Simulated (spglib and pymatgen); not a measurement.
This cell was written in a non-standard basis with a shifted origin.

```cif
data_F6O18Re6
_chemical_formula_sum 'F6 O18 Re6'
_space_group_name_H-M_alt 'P 1'
_space_group_IT_number 1
_cell_length_a 6.80966
_cell_length_b 12.11405
_cell_length_c 12.51895
_cell_angle_alpha 136.517
_cell_angle_beta 123.205
_cell_angle_gamma 89.781
loop_
_space_group_symop_operation_xyz
  'x, y, z'
loop_
_atom_site_label
_atom_site_type_symbol
_atom_site_fract_x
_atom_site_fract_y
_atom_site_fract_z
_atom_site_occupancy
F1 F 0.99639 0.80250 0.96109 1
F2 F 0.20759 0.61870 0.83859 1
F3 F 0.81719 0.33330 0.11449 1
F4 F 0.60599 0.51710 0.23699 1
F5 F 0.78639 0.80250 0.08369 1
F6 F 0.02719 0.33330 0.99189 1
O1 O 0.17679 0.81110 0.79129 1
O2 O 0.49789 0.06430 0.43999 1
O3 O 0.80849 0.06430 0.12839 1
O4 O 0.19039 0.32470 0.80489 1
O5 O 0.99859 0.60560 0.96269 1
O6 O 0.37529 0.34880 0.65309 1
O7 O 0.50009 0.34880 0.48429 1
O8 O 0.62319 0.81110 0.27069 1
O9 O 0.43829 0.78700 0.42249 1
O10 O 0.21159 0.12270 0.84259 1
O11 O 0.42319 0.53020 0.38729 1
O12 O 0.63679 0.32470 0.28429 1
O13 O 0.00509 0.07150 0.94719 1
O14 O 0.81499 0.53020 0.11289 1
O15 O 0.60199 0.01310 0.23299 1
O16 O 0.39039 0.60560 0.68829 1
O17 O 0.31349 0.78700 0.59129 1
O18 O 0.31569 0.07150 0.63559 1
Re1 Re 0.20479 0.61590 0.33579 1
Re2 Re 0.31909 0.28400 0.11559 1
Re3 Re 0.42669 0.28400 0.89219 1
Re4 Re 0.60879 0.51990 0.73979 1
Re5 Re 0.49449 0.85180 0.95999 1
Re6 Re 0.38689 0.85180 0.18339 1
```

Find the space group, the conventional cell and the occupied Wyckoff positions.

Monoclinic, point group 2/m, Pearson symbol mP30; the primitive cell holds 30 atoms. Sites, in one of the equivalent choices of origin:

Space group P2/c (No. 13); a = 6.810 Å, b = 6.085 Å, c = 10.475 Å, α = γ = 90.00°, β = 90.25°

```
atom  site  symmetry       x       y       z
----  ----  --------  ------  ------  ------
Re      2e         2  0.0000  0.0480  0.7500
Re      4g         1  0.3345  0.2839  0.3617
O       4g         1  0.1468  0.2191  0.6656
O       4g         1  0.5165  0.2432  0.0103
O       4g         1  0.1669  0.0377  0.3872
O       4g         1  0.1889  0.4964  0.4058
O       2f         2  0.5000  0.4452  0.2500
F       2f         2  0.5000  0.0508  0.2500
F       4g         1  0.1663  0.2346  0.1887
```

The structure is the DFT-relaxed one (GGA, GGA+U or r2SCAN) of Materials Project entry mp-573051. Worked out with spglib and pymatgen to 0.01 Å.
